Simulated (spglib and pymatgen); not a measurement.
# TePdI2 structure problem

```
CELL_PARAMETERS angstrom
      4.09553     0.00000     0.00000
     -0.14323     7.11789     0.00000
     -0.69635    -3.02818     9.71467
ATOMIC_POSITIONS crystal
  Te 0.21183 0.35834 0.86860
  Te 0.78817 0.64166 0.13140
  Pd 0.24972 0.74304 0.98391
  Pd 0.75028 0.25696 0.01609
  I  0.29391 0.12692 0.16677
  I  0.70609 0.87308 0.83323
  I  0.28047 0.67153 0.37451
  I  0.71953 0.32847 0.62549
```

Compute the reciprocal basis b1, b2, b3 (a_i·b_j = 2π δ_ij).

rows in 1/Å:
```
1.5342  0.0309  0.1196
0.0000  0.8827  0.2752
0.0000  0.0000  0.6468
```

Zone volume 0.8759 Å⁻³.

How many irreducible k-points remain of a Γ-centred 6×4×4 mesh, with time reversal?

52 of 96.

Coordinates from mp-2458827 of the Materials Project (computed, not measured). By spglib and pymatgen, symprec 0.01 Å.
